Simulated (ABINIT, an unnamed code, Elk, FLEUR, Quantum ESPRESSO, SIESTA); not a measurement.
## One structure in several programs: LiBr (Fm-3m, 2 atoms in the cell)

Self-consistent single point.

```yaml
crystal:
  lattice:
    - [0.00000, 2.75000, 2.75000]
    - [2.75000, 0.00000, 2.75000]
    - [2.75000, 2.75000, 0.00000]
  atoms:
    - { symbol: Li, position: [0.00000, 0.00000, 0.00000] }
    - { symbol: Br, position: [0.50000, 0.50000, 0.50000] }
```

Shared settings, as the unnamed code writes them: kpoints.mp_grid.grid = 10 10 10; magnetization.spin_orbit = true; scf.occupations.method = fermi_dirac; scf.occupations.width = 0.0037 Ry. Potentials and cutoffs stand in the table.

| code | model | pressure (GPa) | gap on the mesh (eV) | cutoff |
|---|---|---|---|---|
| ABINIT | PBE, spin-orbit coupling, PAW (JTH v2.0 PBE PAW) | -0.06 | 4.755 | 40 Ry |
| SIESTA | GGA PBE with spin-orbit coupling, numerical atomic orbitals DZP, PseudoDojo PBE fully relativistic norm-conserving potentials (rewritten from UPF to PSML) | – | 5.018 | grid 300 Ry |
| unnamed code | PBE with spin-orbit coupling, default PAW files | 0.16 | 4.765 | 30.9 Ry |
| Quantum ESPRESSO | PBE, spin-orbit coupling, PseudoDojo fully relativistic norm-conserving (PBE) pseudopotentials | 0.17 | 4.764 | 75 Ry |
| FLEUR | PBE, all-electron FLAPW (FLEUR), scalar-relativistic valence with spin-orbit coupling in second variation | – | 4.957 | Kmax 4.7 1/bohr |
| Elk | PBE, spin-orbit coupling in second variation, all-electron FP-LAPW, Elk's shipped species files, default APW+lo basis | – | 4.712 | default |

A dash marks a value that a program does not give, or that is left out as unsure.

Gaps are read on the mesh.

The spread over the programs that give each value: pressure within 0.23 GPa; gap on the mesh within 0.306 eV.

SIESTA uses small atom-centred bases, whose incompleteness enters pressures, forces and empty levels differently from a plane-wave cutoff. FLEUR and Elk treat all electrons, but the usual bases taken here (sphere radii, linearisation, local orbitals, empty states) were not tested for convergence, so the values are no reference for the others. In the gap, SIESTA (by 0.254) and FLEUR (by 0.193) lie more than 0.12 eV from the median of the plane-wave programs.

The starting cell has typed, rounded lattice constants, without a prior relaxation at this level.

Keys are those of the unnamed code.
